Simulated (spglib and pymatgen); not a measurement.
## NaCO₃ structure problem

The cell below is in an arbitrary setting: basis, origin, orientation and order of atoms are not standard.

```cif
data_C4Na4O12
_chemical_formula_sum 'C4 Na4 O12'
_space_group_name_H-M_alt 'P 1'
_space_group_IT_number 1
_cell_length_a 12.06298
_cell_length_b 9.85408
_cell_length_c 9.78409
_cell_angle_alpha 102.465
_cell_angle_beta 42.589
_cell_angle_gamma 62.177
loop_
_space_group_symop_operation_xyz
  'x, y, z'
loop_
_atom_site_label
_atom_site_type_symbol
_atom_site_fract_x
_atom_site_fract_y
_atom_site_fract_z
_atom_site_occupancy
C1 C 0.28755 0.77081 0.26391 1
C2 C 0.56005 0.87825 0.49141 1
C3 C 0.10553 0.83277 0.90045 1
C4 C 0.83303 0.72533 0.67295 1
Na1 Na 0.31880 0.37974 0.46071 1
Na2 Na 0.07270 0.72542 0.20681 1
Na3 Na 0.07428 0.22384 0.70365 1
Na4 Na 0.32038 0.87816 0.95755 1
O1 O 0.85956 0.06932 0.76092 1
O2 O 0.94373 0.99097 0.19997 1
O3 O 0.52245 0.65901 0.11210 1
O4 O 0.53352 0.53426 0.40344 1
O5 O 0.15897 0.15623 0.97558 1
O6 O 0.71939 0.84257 0.92431 1
O7 O 0.54308 0.88580 0.89388 1
O8 O 0.87063 0.94457 0.05226 1
O9 O 0.44935 0.61261 0.96439 1
O10 O 0.67369 0.76101 0.24005 1
O11 O 0.85000 0.71778 0.27048 1
O12 O 0.23411 0.44735 0.18878 1
```

Q: Find the space group, the conventional cell and the occupied Wyckoff positions.

A: Monoclinic, point group 2/m, Pearson symbol mP20; the primitive cell holds 20 atoms. Sites, in one of the equivalent choices of origin:

Space group P2₁/c (No. 14); a = 3.461 Å, b = 9.152 Å, c = 8.213 Å, α = γ = 90.00°, β = 108.11°

```csv
atom,site,symmetry,x,y,z
Na,4e,1,0.5772,0.0008,0.2998
C,4e,1,0.8037,0.2273,0.0600
O,4e,1,0.8242,0.3650,0.0636
O,4e,1,0.0014,0.6442,0.3169
O,4e,1,0.4258,0.8418,0.0695
```

Coordinates from mp-727242 of the Materials Project (computed, not measured). (spglib and pymatgen; tolerance 0.01 Å.)
